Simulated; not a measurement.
# Ir(111) / 1 layer Ag(111) / Ir(111): resistance against film thickness, part 2 of 2

Wanted: interface resistance and thickness dependence for Ir(111) / 1 layer Ag(111) / Ir(111).

unnamed code; plane-wave DFT, PBEsol, PAW files; ballistic transport by layer matching (Landauer), zero bias; PAW set soft_1 (the session's first sound run).

So far. Step 2 (With 1 layer): The lead's potential steps by 11 meV from period to period, small in itself. The program estimates the junction's conductance to 6 % from the k-mesh, 0.1 % from the leads' distance from neutral and 19 % from their steps. Step 3 (With 3 layers, k-mesh 16×16×1, film layers 3): The conductance of the junction is 5.6e14 S/m², 36 % under the 8.7e14 S/m² of the last finished run.

### Step 4. With 5 layers, k-mesh 16×16×1, film layers 5

The stack now holds 5 film layers; the k-mesh follows the cell, and the energies span -0.27 to 0.27 eV.

System of this step: Ir(111) / 5 layers Ag(111) / Ir(111). The cell holds 15 atoms: 10 Ir and 5 Ag. Its edges and angles: a = 2.715 Å, b = 2.715 Å, c = 35.528 Å, α = 90.0°, β = 90.0°, γ = 120.0°. It derives from Ir and Ag. Regions: lead, 10 atoms (10 Ir); films, 5 atoms (5 Ag). The structure is stacked along c, and the current runs across the ab planes.

Contents of input.yaml:

```yaml
crystal:
  lattice:
    - [2.7148657757, 0.0, 0.0]
    - [-1.3574328878, 2.3511427296, 0.0]
    - [0.0, 0.0, 35.5278646937]
  atoms:
    - { symbol: Ir, position: [0.0, 0.0, 0.031196339] }
    - { symbol: Ir, position: [0.3333333333, 0.6666666667, 0.0935890171] }
    - { symbol: Ir, position: [0.6666666667, 0.3333333333, 0.1559816951] }
    - { symbol: Ir, position: [0.0, 0.0, 0.2183743732] }
    - { symbol: Ag, position: [0.3333333333, 0.6666666667, 0.2871780341] }
    - { symbol: Ag, position: [0.6666666667, 0.3333333333, 0.362392678] }
    - { symbol: Ag, position: [0.0, 0.0, 0.437607322] }
    - { symbol: Ag, position: [0.3333333333, 0.6666666667, 0.5128219659] }
    - { symbol: Ag, position: [0.6666666667, 0.3333333333, 0.5880366098] }
    - { symbol: Ir, position: [0.0, 0.0, 0.6568402707] }
    - { symbol: Ir, position: [0.3333333333, 0.6666666667, 0.7192329488] }
    - { symbol: Ir, position: [0.6666666667, 0.3333333333, 0.7816256268] }
    - { symbol: Ir, position: [0.0, 0.0, 0.8440183049] }
    - { symbol: Ir, position: [0.3333333333, 0.6666666667, 0.9064109829] }
    - { symbol: Ir, position: [0.6666666667, 0.3333333333, 0.968803661] }
kpoints:
  mp_grid: { grid: [16, 16, 1] }
hamiltonian:
  xc: pbesol
  pseudopotentials: { kind: paw, paw: { folder: soft_1 }, xc_functional: pbe }
scf:
  occupations: { method: fermi_dirac, width: 0.1 }
output:
  transmission:
    leads: [[0, 1]]
    kmesh: [30, 30]
    e_range: [-0.27, 0.27]
    de: 0.036
  write_potential: true
  write_density: true
  volumetric_format: npy
```

Launch:

```sh
> dft run input.yaml --threads 4 --pin off --max-ram 8192MiB --backend cpu --events-out ev --progress --plain --runs-dir out
```

Numbers of over 12 decimals in the logs are rounded to 6 here.

Log:

```text
[...]
Crystal: 15 atoms, lattice volume = 226.776 Å³
Basis set: ecut = 420 eV, 4481 PW (Γ)
Bands: 159, of which v1, the nominal top of the filled ones, is band 133 counted from 1 (132 counted from 0)
Symmetry: 12 space group operations
[...]
k-points: 30 of 256
[...]
--- Transmission ---
  basis      : 55 plane waves across, 56 finite elements along
  points     : 91, standing for a mesh of 30 x 30
[...]
filled         : 5.8 meV under the level at which it is neutral
    channels       : 1.575556e0 a spin
[...]
slowest decay  : 0.0302 /Å at (0.3333, 0.3333)
  junction   : crystal 0 to crystal 0, -1.52 to 31.79 Å
    transmission   : 4.338329e-1 a spin
[...]
resistance     : 1.3831e-3 Ω µm² beyond half of each lead's own
[key lines of the parts left out:]
SCF converged after 12 iterations
Free energy (F): -155614.866101 eV
Fermi energy:    22.358356 eV
```

It took 65 s on 4 threads of AMD EPYC 7B13 (Zen 3), shared host; peak memory 1.4 GiB; 3.8 min of CPU time.

Numbers from this step:

```yaml
free_energy: -155614.8661 eV
energy_at_zero_smearing: -155614.6761 eV
fermi_energy: 22.36 eV
step_of_the_lead_s_potential: 4.7 meV
estimated_errors_of_the_lead_s_conductance: 0, 6.1, 0 % (band edges, k-mesh, distance from neutral)
lead_conductance_per_cell: 1.590 G₀
conductance_of_the_junction: 5.26e14 S/m²
junction_conductance_per_cell: 0.4333 G₀
estimated_errors_of_the_junction_s_conductance: 0.1, 0.1, 6.6, 2.6, 0.1 % (energy step, band edges, k-mesh, leads' steps, distance from neutral)
area_resistance_that_the_stack_adds_contact_term_taken_off_spin_by_spin: 1.383 fΩ m²
```

Per spin. The transmission, zone mean by energy, zero at the Fermi level:

```
energy (eV)  transmission, zone mean
     -0.270                    0.424
     -0.234                    0.414
     -0.198                    0.412
     -0.162                    0.400
     -0.126                    0.408
     -0.090                    0.436
     -0.054                    0.447
     -0.018                    0.426
      0.018                    0.434
      0.054                    0.434
      0.090                    0.449
      0.126                    0.466
      0.162                    0.468
      0.198                    0.464
      0.234                    0.451
      0.270                    0.461
```

The conductance of the junction is 5.3e14 S/m², 6.0 % under the 5.6e14 S/m² of the last finished run, within the error estimates, leads' steps apart, of 6 and 6.6 %.

### Step 5. With 7 layers, k-mesh 16×16×1, film layers 7

The stack now holds 7 film layers; the k-mesh follows the cell, and the energies span -0.27 to 0.27 eV.

System of this step: Ir(111) / 7 layers Ag(111) / Ir(111). The cell holds 15 atoms: 8 Ir and 7 Ag. Its edges and angles: a = 2.715 Å, b = 2.715 Å, c = 36.439 Å, α = 90.0°, β = 90.0°, γ = 120.0°. It derives from Ir and Ag. Regions: lead, 8 atoms (8 Ir); films, 7 atoms (7 Ag). The structure is stacked along c, and the current runs across the ab planes.

input.yaml, the sections that differ from step 4:

```yaml
crystal:
  lattice:
    - [2.7148657757, 0.0, 0.0]
    - [-1.3574328878, 2.3511427296, 0.0]
    - [0.0, 0.0, 36.43893883]
  atoms:
    - { symbol: Ir, position: [0.0, 0.0, 0.0304163444] }
    - { symbol: Ir, position: [0.3333333333, 0.6666666667, 0.0912490331] }
    - { symbol: Ir, position: [0.6666666667, 0.3333333333, 0.1520817218] }
    - { symbol: Ir, position: [0.0, 0.0, 0.2129144106] }
    - { symbol: Ag, position: [0.3333333333, 0.6666666667, 0.2799977899] }
    - { symbol: Ag, position: [0.6666666667, 0.3333333333, 0.35333186] }
    - { symbol: Ag, position: [0.0, 0.0, 0.42666593] }
    - { symbol: Ag, position: [0.3333333333, 0.6666666667, 0.5] }
    - { symbol: Ag, position: [0.6666666667, 0.3333333333, 0.57333407] }
    - { symbol: Ag, position: [0.0, 0.0, 0.64666814] }
    - { symbol: Ag, position: [0.3333333333, 0.6666666667, 0.7200022101] }
    - { symbol: Ir, position: [0.6666666667, 0.3333333333, 0.7870855894] }
    - { symbol: Ir, position: [0.0, 0.0, 0.8479182782] }
    - { symbol: Ir, position: [0.3333333333, 0.6666666667, 0.9087509669] }
    - { symbol: Ir, position: [0.6666666667, 0.3333333333, 0.9695836556] }
# kpoints, hamiltonian, scf, output: as in step 4
```

Log:

```text
[...]
Crystal: 15 atoms, lattice volume = 232.591 Å³
Basis set: ecut = 420 eV, 4603 PW (Γ)
Bands: 162, of which v1, the nominal top of the filled ones, is band 135 counted from 1 (134 counted from 0)
Symmetry: 12 space group operations
[...]
k-points: 30 of 256
[...]
--- Transmission ---
  basis      : 55 plane waves across, 56 finite elements along
  points     : 91, standing for a mesh of 30 x 30
[...]
filled         : 6.2 meV under the level at which it is neutral
    channels       : 1.588889e0 a spin
[...]
slowest decay  : 0.0323 /Å at (0.3333, 0.3333)
  junction   : crystal 0 to crystal 0, 0.70 to 34.92 Å
    transmission   : 4.332642e-1 a spin
[...]
resistance     : 1.3779e-3 Ω µm² beyond half of each lead's own
[key lines of the parts left out:]
SCF converged after 13 iterations
Free energy (F): -147058.292589 eV
Fermi energy:    21.199303 eV
```

Elapsed: 72 s, on 4 threads; peak memory 1.5 GiB.

This step gave:

* free energy: -147058.2926 eV
* energy at zero smearing: -147058.1295 eV
* Fermi energy: 21.20 eV
* step of the lead's potential: 8.8 meV
* lead conductance per cell: 1.589 G₀
* conductance of the junction: 5.27e14 S/m²
* junction conductance per cell: 0.4344 G₀
* estimated errors of the junction's conductance: 0.1, 0.4, 7.6, 4, 0.1 % (energy step, band edges, k-mesh, leads' steps, distance from neutral)
* area resistance that the stack adds (contact term taken off, spin by spin): 1.378 fΩ m²

Per spin. Table of transmission, zone mean by energy, zero at the Fermi level:

```
energy (eV)  transmission, zone mean
     -0.270                    0.424
     -0.234                    0.421
     -0.198                    0.421
     -0.162                    0.437
     -0.126                    0.434
     -0.090                    0.422
     -0.054                    0.428
     -0.018                    0.434
      0.018                    0.433
      0.054                    0.433
      0.090                    0.440
      0.126                    0.437
      0.162                    0.433
      0.198                    0.463
      0.234                    0.497
      0.270                    0.479
```

The conductance of the junction is 5.3e14 S/m², 0.26 % over the 5.3e14 S/m² of the last finished run, within the error estimates, leads' steps apart, of 6.6 and 7.6 %.

### Step 6. With 9 layers, k-mesh 16×16×1, film layers 9

The stack now holds 9 film layers; the k-mesh follows the cell, and the energies span -0.27 to 0.27 eV.

System of this step: Ir(111) / 9 layers Ag(111) / Ir(111). The cell holds 18 atoms: 9 Ir and 9 Ag. Cell: a = 2.715 Å, b = 2.715 Å, c = 44.000 Å, α = 90.0°, β = 90.0°, γ = 120.0°. It derives from Ir and Ag. Regions: lead, 9 atoms (9 Ir); films, 9 atoms (9 Ag). The structure is stacked along c, and the current runs across the ab planes.

input.yaml, the sections that differ from step 5:

```yaml
crystal:
  lattice:
    - [2.7148657757, 0.0, 0.0]
    - [-1.3574328878, 2.3511427296, 0.0]
    - [0.0, 0.0, 44.0000488369]
  atoms:
    - { symbol: Ir, position: [0.0, 0.0, 0.0251895019] }
    - { symbol: Ir, position: [0.3333333333, 0.6666666667, 0.0755685056] }
    - { symbol: Ir, position: [0.6666666667, 0.3333333333, 0.1259475093] }
    - { symbol: Ir, position: [0.0, 0.0, 0.176326513] }
    - { symbol: Ag, position: [0.3333333333, 0.6666666667, 0.2318820685] }
    - { symbol: Ag, position: [0.6666666667, 0.3333333333, 0.2926141759] }
    - { symbol: Ag, position: [0.0, 0.0, 0.3533462833] }
    - { symbol: Ag, position: [0.3333333333, 0.6666666667, 0.4140783907] }
    - { symbol: Ag, position: [0.6666666667, 0.3333333333, 0.4748104981] }
    - { symbol: Ag, position: [0.0, 0.0, 0.5355426055] }
    - { symbol: Ag, position: [0.3333333333, 0.6666666667, 0.596274713] }
    - { symbol: Ag, position: [0.6666666667, 0.3333333333, 0.6570068204] }
    - { symbol: Ag, position: [0.0, 0.0, 0.7177389278] }
    - { symbol: Ir, position: [0.3333333333, 0.6666666667, 0.7732944833] }
    - { symbol: Ir, position: [0.6666666667, 0.3333333333, 0.823673487] }
    - { symbol: Ir, position: [0.0, 0.0, 0.8740524907] }
    - { symbol: Ir, position: [0.3333333333, 0.6666666667, 0.9244314944] }
    - { symbol: Ir, position: [0.6666666667, 0.3333333333, 0.9748104981] }
# kpoints, hamiltonian, scf, output: as in step 5
```

Log:

```text
[...]
Crystal: 18 atoms, lattice volume = 280.854 Å³
Basis set: ecut = 420 eV, 5553 PW (Γ)
Bands: 195, of which v1, the nominal top of the filled ones, is band 162 counted from 1 (161 counted from 0)
Symmetry: 12 space group operations
[...]
k-points: 30 of 256
[...]
--- Transmission ---
  basis      : 55 plane waves across, 66 finite elements along
  points     : 91, standing for a mesh of 30 x 30
[...]
filled         : 9.5 meV under the level at which it is neutral
    channels       : 1.588889e0 a spin
[...]
slowest decay  : 0.0367 /Å at (0.3333, 0.3333)
  junction   : crystal 0 to crystal 0, -0.70 to 41.09 Å
    transmission   : 4.174643e-1 a spin
[...]
resistance     : 1.4068e-3 Ω µm² beyond half of each lead's own
[key lines of the parts left out:]
SCF converged after 14 iterations
Free energy (F): -173903.089448 eV
Fermi energy:    20.931233 eV
```

The job ended after 83 s (4 threads; peak memory 2 GiB; 5 min of CPU time).

Numbers from this step:

* free energy: -173903.0894 eV
* energy at zero smearing: -173902.8992 eV
* Fermi energy: 20.93 eV
* step of the lead's potential: 6.4 meV
* estimated errors of the lead's conductance: 0, 6.2, 0.1 % (band edges, k-mesh, distance from neutral)
* conductance of the junction: 5.19e14 S/m²
* junction conductance per cell: 0.4279 G₀
* estimated errors of the junction's conductance: 0, 0.1, 7.4, 3.6, 0.1 % (energy step, band edges, k-mesh, leads' steps, distance from neutral)
* area resistance that the stack adds (contact term taken off, spin by spin): 1.407 fΩ m²

Per spin. The transmission, zone mean by energy, zero at the Fermi level:

```csv
energy (eV),"transmission, zone mean"
-0.270,0.419
-0.234,0.419
-0.198,0.408
-0.162,0.413
-0.126,0.432
-0.090,0.446
-0.054,0.442
-0.018,0.425
0.018,0.417
0.054,0.438
0.090,0.456
0.126,0.443
0.162,0.464
0.198,0.468
0.234,0.442
0.270,0.438
```

The conductance of the junction is 5.2e14 S/m², 1.5 % under the 5.3e14 S/m² of the last finished run, within the error estimates, leads' steps apart, of 7.6 and 7.4 %.

### Step 7. The ladder

Times are for 4 threads of AMD EPYC 7B13 (Zen 3), shared host. The series side by side:

```csv
no.,film layers,"area resistance that the stack adds (contact term taken off, spin by spin) (fΩ m²)",conductance of the junction (S/m²),time,memory (GiB)
1,1,0.6303,8.70e14,79 s,0.91
2,3,1.269,5.60e14,48 s,1.1
3,5,1.383,5.26e14,65 s,1.4
4,7,1.378,5.27e14,72 s,1.5
5,9,1.407,5.19e14,83 s,2.0
```

### Step 8. With 3 layers, with changed settings: kpoints.mp_grid.shift = [0.5, 0.5, 0.0]

A repeat with a changed input, to see how far the result depends on it.

This step: plane-wave DFT, PBEsol, PAW files; ballistic transport by layer matching (Landauer), zero bias; changed: kpoints.mp_grid.shift = [0.5, 0.5, 0.0]; PAW set soft_1.

System of this step: Ir(111) / 3 layers Ag(111) / Ir(111). The cell holds 12 atoms: 9 Ir and 3 Ag. Its edges and angles: a = 2.715 Å, b = 2.715 Å, c = 27.967 Å, α = 90.0°, β = 90.0°, γ = 120.0°. It derives from Ir and Ag. Regions: lead, 9 atoms (9 Ir); films, 3 atoms (3 Ag). The structure is stacked along c, and the current runs across the ab planes.

input.yaml, the sections that differ from step 6:

```yaml
crystal:
  lattice:
    - [2.7148657757, 0.0, 0.0]
    - [-1.3574328878, 2.3511427296, 0.0]
    - [0.0, 0.0, 27.9667546868]
  atoms:
    - { symbol: Ir, position: [0.0, 0.0, 0.0396306016] }
    - { symbol: Ir, position: [0.3333333333, 0.6666666667, 0.1188918047] }
    - { symbol: Ir, position: [0.6666666667, 0.3333333333, 0.1981530078] }
    - { symbol: Ir, position: [0.0, 0.0, 0.2774142109] }
    - { symbol: Ag, position: [0.3333333333, 0.6666666667, 0.3648196744] }
    - { symbol: Ag, position: [0.6666666667, 0.3333333333, 0.4603693984] }
    - { symbol: Ag, position: [0.0, 0.0, 0.5559191225] }
    - { symbol: Ir, position: [0.3333333333, 0.6666666667, 0.643324586] }
    - { symbol: Ir, position: [0.6666666667, 0.3333333333, 0.7225857891] }
    - { symbol: Ir, position: [0.0, 0.0, 0.8018469922] }
    - { symbol: Ir, position: [0.3333333333, 0.6666666667, 0.8811081953] }
    - { symbol: Ir, position: [0.6666666667, 0.3333333333, 0.9603693984] }
kpoints:
  mp_grid: { grid: [16, 16, 1], shift: [0.5, 0.5, 0.0] }
# hamiltonian, scf, output: as in step 6
```

Log:

```text
Warning: crystal.symmetry: narrowed to the stabiliser of the k-point mesh — unitary ops 12 → 4; excluded 8 operations that carry a point of the 16×16×1 mesh (shift [0.5, 0.5, 0]) off the mesh (the run samples exactly the mesh kpoints.mp_grid names, as under crystal.symmetry.detect: false, and its converged state has the mesh's symmetry, not the crystal's; ε∞, the Born charges and the force constants of a linear response (`dielectric:` by the response, `phonons.method: dfpt`) are averaged over those of the crystal's operations that the state keeps within a tolerance, where `mesh_tensors`, `unaveraged_element` or `gamma_mean_max_change_ev_ang2` stands beside them; [rest of the remark cut]
[...]
Crystal: 12 atoms, lattice volume = 178.513 Å³
Basis set: ecut = 420 eV, 3531 PW (Γ)
Bands: 126, of which v1, the nominal top of the filled ones, is band 105 counted from 1 (104 counted from 0)
Symmetry: 4 space group operations
k-points: 72 of 256
[...]
SCF iter   1: F=—  HF=-128771.980803 eV  |F-HF|=—  |Δ(HF+E_count)|=         —  Δρ=5.96e-2  dr2=5.64e1  ethr=3.10e-3  ⟨swp⟩=5.0  Hψ=28283  notcnv=0  defer=195
[...]
SCF iter  11: F=-128770.081873 eV  HF=-128770.081873 eV  |F-HF|=4.37e-8  |Δ(HF+E_count)|=   2.47e-8  Δρ=1.98e-6  dr2=4.71e-8  ethr=4.76e-11  ⟨swp⟩=8.7  Hψ=21974  notcnv=0
SCF 1 converged in 11 iterations: F = -128770.081873 eV  dr2 = 4.71e-8
[...]
transmission: 1111 of 11086 steps passed
transmission: 2218 of 11086 steps passed
[...]
transmission: 11086 of 11086 steps passed
SCF converged after 11 iterations
Free energy (F): -128770.081873 eV
[...]
Internal energy: -128769.768118 eV  (E = F + TS)
E sigma→0 (E₀):  -128769.924995 eV
Entropy (-TS):   -0.313754 eV (-26.146 meV/atom)
Fermi energy:    23.078602 eV
[...]
--- Band table (eV; the first three rows and the last of 72) ---
  k-point 0: bands = [... 101 lower, 21.5369, 21.5397, 21.7421, 21.7762, 21.7983, 21.9492, 21.9587, 22.0767, ... 17 higher]
  k-point 1: bands = [... 101 lower, 21.2080, 21.2535, 21.4774, 21.5749, 21.6304, 21.9355, 21.9739, 22.1717, ... 17 higher]
  k-point 2: bands = [... 101 lower, 20.8805, 21.1812, 21.3525, 21.5024, 21.6134, 21.9195, 22.0925, 22.2484, ... 17 higher]
  k-point 71: bands = [... 101 lower, 23.9574, 23.9938, 24.0528, 24.1289, 24.2163, 24.2996, 24.4393, 24.5507, ... 17 higher]
--- Transmission ---
  basis      : 55 plane waves across, 46 finite elements along
  points     : 241, standing for a mesh of 30 x 30
[...]
filled         : 16.8 meV under the level at which it is neutral
    channels       : 1.562222e0 a spin
[...]
slowest decay  : 0.0460 /Å at (0.3333, 0.3333)
  junction   : crystal 0 to crystal 0, -0.70 to 25.05 Å
    transmission   : 4.628752e-1 a spin
[...]
resistance     : 1.2713e-3 Ω µm² beyond half of each lead's own
```

It took 2.1 min on 4 threads; peak memory 1.5 GiB.

Numbers from this step:

```
free energy                                                                : -128770.0819 eV
energy at zero smearing                                                    : -128769.9250 eV
Fermi energy                                                               : 23.08 eV
step of the lead's potential                                               : 4.9 meV
conductance of the junction                                                : 5.59e14 S/m²
junction conductance per cell                                              : 0.4603 G₀
estimated errors of the junction's conductance                             : 0.4, 0.9, 6, 5.6, 0.4 % (energy step, band edges, k-mesh, leads' steps, distance from neutral)
area resistance that the stack adds (contact term taken off, spin by spin) : 1.271 fΩ m²
```

Per spin. Table of transmission, zone mean by energy, zero at the Fermi level:

| energy (eV) | transmission, zone mean |
| --- | --- |
| -0.270 | 0.397 |
| -0.234 | 0.386 |
| -0.198 | 0.393 |
| -0.162 | 0.407 |
| -0.126 | 0.415 |
| -0.090 | 0.431 |
| -0.054 | 0.447 |
| -0.018 | 0.464 |
| 0.018 | 0.463 |
| 0.054 | 0.469 |
| 0.090 | 0.454 |
| 0.126 | 0.451 |
| 0.162 | 0.449 |
| 0.198 | 0.457 |
| 0.234 | 0.470 |
| 0.270 | 0.475 |

With the changed settings the conductance of the junction moves by -0.15 % from the earlier run's 5.6e14 S/m².

### Step 9. What came out

```yaml
area_resistance_1_layer: 0.630 fΩ m²
area_resistance_3_layers: 1.27 fΩ m²
area_resistance_5_layers: 1.38 fΩ m²
area_resistance_7_layers: 1.38 fΩ m²
area_resistance_9_layers: 1.41 fΩ m²
```

The stack adds 0.63 fΩ m² with 1 layer and 1.4 fΩ m² with 9. From 3 layers on no step exceeds the two runs' error estimates together, as expected where only the two interfaces scatter; half the mean, 0.68 fΩ m², is a rough coherent figure for one interface. Atoms sit on ideal sites and aren't relaxed. Spin-orbit coupling is left out, which matters for Ir. Ag(111) is compressed by 6.0 % in plane to fit Ir(111).

[Logs are printed without paths, hosts, clocks, repeated set-up lines and the standing remarks that a program may print on its own settings, such as how far it seeks lower states.]

[Hosts, paths, dates, database ids (printed as entryN), source tags and the programs' standing remarks are cut or masked in the printed files.]
